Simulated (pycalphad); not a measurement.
CALPHAD calculation (pycalphad, COST 507 light-alloy database (1999)), 1 atm. These are 1990s assessments: newer ones move some temperatures and phases. Phase fractions are per mole of atoms. Kinetics are ignored, which matters at the lower temperatures.

Task: Give the equilibrium state of Y-65.7Mg (at.%) at 450 K.

Result: MG2Y, fraction 0.942, with 66.7 Mg at.%; MGY_GAMMA, fraction 0.058, with 50.1 Mg at.%.

Task: Give the equilibrium state of Y-65.7Mg (at.%) at 1100 K.

Result: liquid, fraction 0.776, with 69.6 Mg at.%; MGY_GAMMA, fraction 0.224, with 52.1 Mg at.%.

Database names, with the compositions (at.%) that they take in these runs: MGY_GAMMA: Mg 50-53 Y 47-50; MG2Y: Mg 67 Y 33.
